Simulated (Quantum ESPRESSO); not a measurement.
Output of a Quantum ESPRESSO run (abridged):

```
     G-vector sticks info
     --------------------
     sticks:   dense  smooth     PW     G-vecs:    dense   smooth      PW
     Sum        1781     885    261                56619    20005    3239

     bravais-lattice index     =            1
     lattice parameter (alat)  =       7.4786  a.u.
     unit-cell volume          =     418.2726 (a.u.)^3
     number of atoms/cell      =            4
     number of atomic types    =            2
     number of electrons       =        63.00
     number of Kohn-Sham states=           38
     kinetic-energy cutoff     =      50.0000  Ry
     charge density cutoff     =     400.0000  Ry
     scf convergence threshold =      1.0E-10
     mixing beta               =       0.5000
     number of iterations used =            8  plain     mixing
     Exchange-correlation=  SLA  PZ   NOGX NOGC
                           (   1   1   0   0   0   0   0)

     crystal axes: (cart. coord. in units of alat)
               a(1) = (   1.000000   0.000000   0.000000 )
               a(2) = (   0.000000   1.000000   0.000000 )
               a(3) = (   0.000000   0.000000   1.000000 )

     reciprocal axes: (cart. coord. in units 2 pi/alat)
               b(1) = (  1.000000  0.000000  0.000000 )
               b(2) = (  0.000000  1.000000  0.000000 )
               b(3) = (  0.000000  0.000000  1.000000 )

     ./mn_lda_v1.5.uspp.F.UPF
     Pseudo is Ultrasoft + core correction, Zval = 15.0
     Using radial grid of  859 points,  6 beta functions with:
     Q(r) pseudized with  8 coefficients,  rinner =    0.950   0.950   0.950
                                                       0.950   0.950

     ./pt_lda_v1.4.uspp.F.UPF
     Pseudo is Ultrasoft + core correction, Zval = 16.0
     Using radial grid of  985 points,  6 beta functions with:
     Q(r) pseudized with  8 coefficients,  rinner =    1.300   1.300   1.300
                                                       1.300   1.300

     atomic species   valence    mass     pseudopotential
     Mn               15.00    54.93800     Mn( 1.00)
     Pt               16.00   195.08400     Pt( 1.00)

     Starting magnetic structure
     atomic species   magnetization
     Mn              0.267
     Pt              0.000

     48 Sym. Ops., with inversion, found

   Cartesian axes

     site n.     atom                  positions (alat units)
         1        Mn     tau(   1) = (   0.0000000   0.0000000   0.0000000  )
         2        Pt     tau(   2) = (   0.0000000   0.5000000   0.5000000  )
         3        Pt     tau(   3) = (   0.5000000   0.0000000   0.5000000  )
         4        Pt     tau(   4) = (   0.5000000   0.5000000   0.0000000  )

     number of k points=    35  Fermi-Dirac smearing, width (Ry)=  0.0073
                       cart. coord. in units 2pi/alat
        k(    1) = (   0.0000000   0.0000000   0.0000000), wk =   0.0013717
        k(    2) = (   0.0000000   0.0000000   0.1111111), wk =   0.0082305
        k(    3) = (   0.0000000   0.0000000   0.2222222), wk =   0.0082305
   [... 32 lines left out ...]

     Dense  grid:    56619 G-vectors     FFT dimensions: (  48,  48,  48)

     Smooth grid:    20005 G-vectors     FFT dimensions: (  36,  36,  36)

     Initial potential from superposition of free atoms

     starting charge      60.9999, renormalised to      63.0000

     negative rho (up, down):  2.857E-01 2.859E-01

     Self-consistent Calculation

     iteration #  1     ecut=    50.00 Ry     beta= 0.50
     Davidson diagonalization with overlap
     ethr =  1.00E-02,  avg # of iterations =  2.0

     negative rho (up, down):  2.644E-01 2.619E-01

     total energy              =    -842.19980351 Ry
     estimated scf accuracy    <       4.39209814 Ry

     total magnetization       =     3.70 Bohr mag/cell
     absolute magnetization    =     3.75 Bohr mag/cell

     iteration #  2     ecut=    50.00 Ry     beta= 0.50
     Davidson diagonalization with overlap
     ethr =  6.97E-03,  avg # of iterations =  2.2

     negative rho (up, down):  2.667E-01 2.646E-01

     total energy              =    -841.20702175 Ry
     estimated scf accuracy    <      15.46865814 Ry

     total magnetization       =     0.80 Bohr mag/cell
     absolute magnetization    =     0.82 Bohr mag/cell

     iteration #  3     ecut=    50.00 Ry     beta= 0.50
     Davidson diagonalization with overlap
     ethr =  6.97E-03,  avg # of iterations =  3.1

     negative rho (up, down):  2.665E-01 2.642E-01

     total energy              =    -842.62833844 Ry
     estimated scf accuracy    <      14.22764987 Ry

     total magnetization       =     1.05 Bohr mag/cell
     absolute magnetization    =     1.16 Bohr mag/cell

   [... 11 blocks of this kind left out ...]

     iteration # 15     ecut=    50.00 Ry     beta= 0.50
     Davidson diagonalization with overlap
     ethr =  1.64E-12,  avg # of iterations =  1.0

     negative rho (up, down):  2.669E-01 2.621E-01

     total energy              =    -843.66306515 Ry
     estimated scf accuracy    <          2.9E-10 Ry

     total magnetization       =     4.20 Bohr mag/cell
     absolute magnetization    =     4.37 Bohr mag/cell

     iteration # 16     ecut=    50.00 Ry     beta= 0.50
     Davidson diagonalization with overlap
     ethr =  4.65E-13,  avg # of iterations =  1.0

     negative rho (up, down):  2.669E-01 2.621E-01

     Magnetic moment per site  (integrated on atomic sphere of radius R)
     atom   1 (R=0.292)  charge= 13.7066  magn=  3.7384
     atom   2 (R=0.292)  charge= 14.1077  magn=  0.1408
     atom   3 (R=0.292)  charge= 14.1077  magn=  0.1408
     atom   4 (R=0.292)  charge= 14.1077  magn=  0.1408

     End of self-consistent calculation

 ------ SPIN UP ------------

          k = 0.0000 0.0000 0.0000 (  2517 PWs)   bands (ev):

   -61.0098 -33.5405 -33.5405 -33.5405 -33.3411 -33.3411 -33.3411 -33.2540
   -33.2540 -33.2540 -30.0916 -30.0916 -30.0916   9.8393  12.7291  13.2753
    13.2753  13.4768  13.4768  13.4768  16.1164  16.1164  16.1164  17.7628
    17.7628  18.8987  18.8987  19.0607  19.0607  19.0607  19.3406  19.7634
    19.7634  19.7634  21.0131  21.0131  21.0131  27.0847

          k = 0.0000 0.0000 0.1111 (  2509 PWs)   bands (ev):

   -61.0098 -33.5356 -33.5356 -33.5322 -33.3424 -33.3424 -33.3414 -33.2629
   -33.2575 -33.2575 -30.0922 -30.0918 -30.0918   9.9937  12.8260  13.3181
    13.3964  13.5322  13.5649  13.5649  16.0312  16.1773  16.1773  17.6763
    17.7944  18.6151  18.6151  18.7597  18.8409  19.0591  19.2121  19.3077
    19.3077  19.7638  20.2670  21.8490  21.8490  26.9940

   [... 33 blocks of this kind left out ...]

 ------ SPIN DOWN ----------

          k = 0.0000 0.0000 0.0000 (  2517 PWs)   bands (ev):

   -56.9508 -33.4341 -33.4341 -33.4341 -33.2308 -33.2308 -33.2308 -33.1459
   -33.1459 -33.1459 -26.1676 -26.1676 -26.1676   9.9994  12.8615  13.6428
    13.6428  13.7091  13.7091  13.7091  16.7503  16.7503  16.7503  18.3755
    18.3755  19.4487  19.8738  19.8738  19.8738  21.2635  21.2635  21.2635
    21.2735  21.2735  21.6954  21.6954  21.6954  27.5134

          k = 0.0000 0.0000 0.1111 (  2509 PWs)   bands (ev):

   -56.9508 -33.4293 -33.4293 -33.4259 -33.2321 -33.2321 -33.2311 -33.1549
   -33.1494 -33.1494 -26.1682 -26.1678 -26.1678  10.1537  12.9587  13.6724
    13.7583  13.7712  13.7968  13.7968  16.6688  16.7662  16.7662  18.2404
    18.3912  19.2370  19.2370  19.3133  19.8741  20.4364  21.0915  21.0915
    21.2222  21.2832  21.6931  22.4720  22.4720  27.3582

   [... 33 blocks of this kind left out ...]

     the Fermi energy is    19.2359 ev

!    total energy              =    -843.66306515 Ry
     estimated scf accuracy    <          1.3E-11 Ry
     smearing contrib. (-TS)   =      -0.00871469 Ry
     internal energy E=F+TS    =    -843.65435046 Ry

     The total energy is F=E-TS. E is the sum of the following terms:
     one-electron contribution =    -172.25942299 Ry
     hartree contribution      =     133.64157816 Ry
     xc contribution           =    -196.49668965 Ry
     ewald contribution        =    -608.53981598 Ry

     total magnetization       =     4.20 Bohr mag/cell
     absolute magnetization    =     4.37 Bohr mag/cell

     convergence has been achieved in  16 iterations

     negative rho (up, down):  2.669E-01 2.621E-01

     Forces acting on atoms (cartesian axes, Ry/au):

     atom    1 type  1   force =     0.00000000    0.00000000    0.00000000
   [... zero for the other atoms too ...]

     Total force =     0.000000     Total SCF correction =     0.000000

     negative rho (up, down):  2.669E-01 2.621E-01
          total   stress  (Ry/bohr**3)                   (kbar)     P=     -193.92
  -0.00131826   0.00000000   0.00000000         -193.92        0.00        0.00
   0.00000000  -0.00131826   0.00000000            0.00     -193.92        0.00
   0.00000000   0.00000000  -0.00131826            0.00        0.00     -193.92

   JOB DONE.
```

Question: Write an input that gives this output.

Answer: Other spellings and defaults could give the same log, and not every line can be read from it. The input that was run (DFT, LDA (PZ), plane waves, GBRV 1.5 ultrasoft (LDA) pseudopotentials):

```fortran
&CONTROL
    calculation = 'scf'
    prefix = 'MnPt3'
    outdir = './tmp'
    pseudo_dir = './'
    tprnfor = .true.
    tstress = .true.
/
&SYSTEM
    ibrav = 1
    celldm(1) = 7.4785911382
    nat = 4
    ntyp = 2
    ecutwfc = 50
    ecutrho = 400
    occupations = 'smearing'
    smearing = 'fermi-dirac'
    degauss = 0.0073499
    nspin = 2
    starting_magnetization(1) = 0.267
/
&ELECTRONS
    conv_thr = 1e-10
    mixing_beta = 0.5
/
ATOMIC_SPECIES
Mn    54.9380  mn_lda_v1.5.uspp.F.UPF
Pt   195.0840  pt_lda_v1.4.uspp.F.UPF
ATOMIC_POSITIONS {crystal}
Mn    0.0000000000    0.0000000000    0.0000000000
Pt    0.0000000000    0.5000000000    0.5000000000
Pt    0.5000000000    0.0000000000    0.5000000000
Pt    0.5000000000    0.5000000000    0.0000000000
K_POINTS {automatic}
9 9 9  0 0 0
```

The starting cell comes from a database of computed structures (which also holds hypothetical and non-ambient phases and stackings), without a prior relaxation at this level. Its lattice was rescaled by a random factor within 2.5 % of one. With one magnetic atom in the cell only a parallel order is possible. With a pressure of about -19 GPa the cell is away from its equilibrium volume at this level.
